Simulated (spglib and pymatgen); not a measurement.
## PmAu3 structure problem

This cell was written in a non-standard basis with a shifted origin.

```
PmAu3
1.0
   -4.96709     5.13694    -3.58262
   -6.14321    -4.17619     2.95224
    5.37671    -0.43175     3.53426
Au Pm
6 2
Direct
  0.08218   0.66440   0.69157
  0.54826   0.13048   0.15765
  0.89290   0.97512   0.19157
  0.42682   0.50904   0.72549
  0.89290   0.97512   0.65765
  0.08218   0.66440   0.22549
  0.57087   0.15309   0.69157
  0.40420   0.48642   0.19157
```

**Question.** Determine the space group and list the independent atoms.

**Answer.** Hexagonal, point group 6/mmm, Pearson symbol hP8; the primitive cell holds 8 atoms. Sites, in one of the equivalent choices of origin:

Space group P6₃/mmc (No. 194); a = b = 6.449 Å, c = 4.723 Å, α = β = 90.00°, γ = 120.00°

```csv
atom,site,symmetry,x,y,z
Pm,2d,-6m2,0.6667,0.3333,0.2500
Au,6h,mm2,0.1554,0.3107,0.2500
```

Coordinates from mp-862985 of the Materials Project (computed, not measured). (spglib and pymatgen; tolerance 0.01 Å.)
